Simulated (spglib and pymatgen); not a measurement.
```cif
data_Ga6Ni9Tm3
_chemical_formula_sum 'Tm3 Ga6 Ni9'
_space_group_name_H-M_alt 'P6/mmm'
_space_group_IT_number 191
_space_group_name_Hall '-P 6 2'
_cell_length_a 8.88329
_cell_length_b 8.88329
_cell_length_c 3.88581
_cell_angle_alpha 90.000
_cell_angle_beta 90.000
_cell_angle_gamma 120.000
loop_
_atom_site_label
_atom_site_type_symbol
_atom_site_symmetry_multiplicity
_atom_site_Wyckoff_symbol
_atom_site_fract_x
_atom_site_fract_y
_atom_site_fract_z
_atom_site_occupancy
Tm1 Tm 1 a 0.00000 0.00000 0.00000 1
Tm2 Tm 2 d 0.33333 0.66667 0.50000 1
Ga1 Ga 6 k 0.31698 0.31698 0.50000 1
Ni1 Ni 3 f 0.00000 0.50000 0.00000 1
Ni2 Ni 6 l 0.18089 0.36178 0.00000 1
```

Task: Decompose the zone-centre vibrations into irreducible representations and say which are IR or Raman active.

Result: Point group 6/mmm, 18 atoms in the primitive cell, 54 modes. Γ = 2A1g + 2A2g + 2B1g + B2g + 2E1g + 5E2g + 5A2u + 3B1u + 3B2u + 8E1u + 3E2u. Acoustic: A2u + E1u. IR active: 4A2u + 7E1u. Raman active: 2A1g + 2E1g + 5E2g. Silent: 2A2g + 2B1g + B2g + 3B1u + 3B2u + 3E2u. (Labels as in phonopy's character tables, standard setting.)

Coordinates from mp-1106118 of the Materials Project (computed, not measured). Analysis: spglib and pymatgen, 0.01 Å.
